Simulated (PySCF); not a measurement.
Gas-phase reaction: In(CH3)2NH2 ⇌ InH + (CH3)2NH

Energies from PySCF, thermal terms from the rigid-rotor harmonic-oscillator model, ideal gas at 1 bar. † marks an energy on the PBE0/def2-TZVP geometry and frequencies; other levels use their own. MP2 freezes the core. All species are closed-shell singlets. B3LYP is the form with VWN-RPA correlation. In: scalar-relativistic def2 core potential, no spin-orbit coupling. Methyl groups turn as free rotors in In(CH3)2NH2. In(CH3)2NH2, InH: computed as isolated molecules; such fragments, hydroxides, amides, oligomers or adducts are transient or little studied in the gas. MP2 isn't extrapolated to the basis-set limit; its ΔH°(298 K) is 114.2 kJ in def2-SVP and 151.4 kJ in def2-TZVPP. The harmonic model lacks anharmonicity and excited electronic states, which grow with temperature; levels with a mode under 35 cm⁻¹ are left out. Internal rotation in (CH3)2NH is treated as a harmonic vibration of one conformer, which makes the entropy rough. Soft modes under 120 cm⁻¹ make the harmonic entropy rough for In(CH3)2NH2.

ΔH° and ΔS° at 298 K: B3LYP/def2-TZVP† 90 kJ, 101 J/K; M06-2X/def2-TZVP† 128 kJ, 101 J/K; MP2/def2-SVP† 114 kJ, 101 J/K; MP2/def2-TZVPP† 151 kJ, 101 J/K; PBE/def2-SVP 77 kJ, 93 J/K; PBE/def2-TZVP† 109 kJ, 101 J/K.

**Question.** With the heat capacities included, give log10 K (1 bar) at 500, 600, 1600, 1800, 2000 K from B3LYP/def2-TZVP†, M06-2X/def2-TZVP†, MP2/def2-SVP†, MP2/def2-TZVPP†, PBE/def2-SVP, PBE/def2-TZVP†.

**Answer.** 
| T (K) | B3LYP/def2-TZVP† | M06-2X/def2-TZVP† | MP2/def2-SVP† | MP2/def2-TZVPP† | PBE/def2-SVP | PBE/def2-TZVP† |
|---|---|---|---|---|---|---|
| 500 | -4.2 | -8.2 | -6.8 | -10.7 | -3.3 | -6.2 |
| 600 | -2.8 | -6.1 | -4.9 | -8.1 | -2.1 | -4.4 |
| 1600 | 1.6 | 0.4 | 0.8 | -0.4 | 1.6 | 1.0 |
| 1800 | 1.9 | 0.8 | 1.2 | 0.1 | 1.9 | 1.4 |
| 2000 | 2.1 | 1.1 | 1.5 | 0.5 | 2.1 | 1.6 |
